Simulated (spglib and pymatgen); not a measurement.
Dy(SiNi)₂: a form to analyse

A powder of Dy(SiNi)2 is tetragonal.

Simulated powder pattern, Cu Kα, λ = 1.54184 Å (kinematic, ideal powder, no thermal factors, no anomalous dispersion; the 18 strongest lines at most, above 1 %, up to 2θ = 90°):

```json
[
 {"2θ (°)": "24.47", "I/Imax (%)": "50"},
 {"2θ (°)": "32.13", "I/Imax (%)": "7.0"},
 {"2θ (°)": "36.45", "I/Imax (%)": "53"},
 {"2θ (°)": "37.45", "I/Imax (%)": "100"},
 {"2θ (°)": "37.97", "I/Imax (%)": "16"},
 {"2θ (°)": "46.08", "I/Imax (%)": "40"},
 {"2θ (°)": "52.85", "I/Imax (%)": "14"},
 {"2θ (°)": "53.65", "I/Imax (%)": "17"},
 {"2θ (°)": "60.13", "I/Imax (%)": "25"},
 {"2θ (°)": "61.18", "I/Imax (%)": "15"},
 {"2θ (°)": "67.21", "I/Imax (%)": "12"},
 {"2θ (°)": "68.25", "I/Imax (%)": "17"},
 {"2θ (°)": "72.69", "I/Imax (%)": "2.6"},
 {"2θ (°)": "73.36", "I/Imax (%)": "13"},
 {"2θ (°)": "78.94", "I/Imax (%)": "5.6"},
 {"2θ (°)": "79.55", "I/Imax (%)": "21"},
 {"2θ (°)": "79.88", "I/Imax (%)": "6.7"},
 {"2θ (°)": "81.19", "I/Imax (%)": "3.6"}
]
```

What lattice and cell parameters give these lines?

Centring I, a = b = 3.940 Å, c = 9.478 Å, α = β = γ = 90.00°. Lines: 24.47° (101), 32.13° (110), 36.45° (103), 37.45° (112), 37.97° (004), 46.08° (200), 52.85° (211), 53.65° (105), 60.13° (213), 61.18° (204), 67.21° (220), 68.25° (116), 72.69° (301), 73.36° (215), 78.94° (303), 79.55° (312), 79.88° (224), 81.19° (008). The structure behind the pattern has space group I4/mmm (No. 139); the lines alone need not fix it.

Coordinates from mp-4692 of the Materials Project (computed, not measured). (spglib and pymatgen; tolerance 0.01 Å.)
